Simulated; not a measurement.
HAlF, SMILES `[F][AlH-]` (excited triplet) (charge -1, multiplicity 3). This triplet is an excited state, 1.08 eV above the relaxed singlet at the level composite: frozen-core CCSD(T) with HF/aug-cc-pVQZ and the correlation energy extrapolated as X^-3 from aug-cc-pVTZ and aug-cc-pVQZ, plus CCSDT(Q) minus CCSD(T) in aug-cc-pVTZ // PBE0-D3(BJ)/def2-TZVPD.

Cartesian coordinates (Å):
```xyz
3

F      1.4360    -0.2497     0.0000
Al    -0.0588     0.6008     0.0000
H     -1.3772    -0.3511     0.0000
```
Charge -1, spin multiplicity 3.

Frozen-core energies in aug-cc-pVTZ from the program at a geometry from PBE0-D3(BJ)/def2-TZVPD; the HF reference has <S^2> = 2.00 and the T1 diagnostic is 0.019.

```csv
level,energy (Ha)
HF,-342.02158
MP2,-342.35388
CCSD,-342.36392
```

Estimate the energies of CCSD(T), CCSDT and CCSDT(Q), and give each level's difference from CCSDT(Q).


| level | energy (Ha) | difference from CCSDT(Q) (mHa) |
|---|---|---|
| MP2 | -342.35388 | 22.02 |
| CCSD | -342.36392 | 11.98 |
| CCSD(T) | -342.37499 | 0.90 |
| CCSDT | -342.37554 | 0.35 |
| CCSDT(Q) | -342.37590 | 0.00 |
